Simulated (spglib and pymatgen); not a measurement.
Simulated powder pattern, Co Kα, λ = 1.79026 Å (kinematic, ideal powder, no thermal factors, no anomalous dispersion; the 14 strongest lines at most, above 1 %, up to 2θ = 90°):

```tsv
2θ (°)	I/Imax (%)
26.56	41
27.71	66
28.99	94
29.91	58
30.02	39
37.36	44
37.55	40
38.67	71
38.76	100
44.13	52
45.31	41
45.56	39
47.42	68
49.82	39
```

Q: Which structure gives this pattern?
A. Na5SiP3, P2₁/c (No. 14), a = 7.8768 Å, b = 7.2747 Å, c = 15.1665 Å, α = γ = 90.00°, β = 120.74°
B. Na2Si2O5, Pca2₁ (No. 29), a = 9.5362 Å, b = 5.6512 Å, c = 8.4635 Å, α = β = γ = 90.00°
C. Cs5SiAs3, Pnma (No. 62), a = 14.5955 Å, b = 6.0787 Å, c = 16.0440 Å, α = β = γ = 90.00°
D. Na5SiAs3, P2₁/c (No. 14), a = 8.1442 Å, b = 7.4750 Å, c = 15.6041 Å, α = γ = 90.00°, β = 121.13°

A: D, Na5SiAs3, P2₁/c (No. 14), a = 8.1442 Å, b = 7.4750 Å, c = 15.6041 Å, α = γ = 90.00°, β = 121.13°

Other candidates: Na2Si2O5, DFT-relaxed, Materials Project mp-554856; Na5SiP3, DFT-relaxed, Materials Project mp-5929; Cs5SiAs3, DFT-relaxed, Materials Project mp-616140.

Structure: Materials Project mp-18139, relaxed with DFT. Analysis: spglib and pymatgen, 0.01 Å.
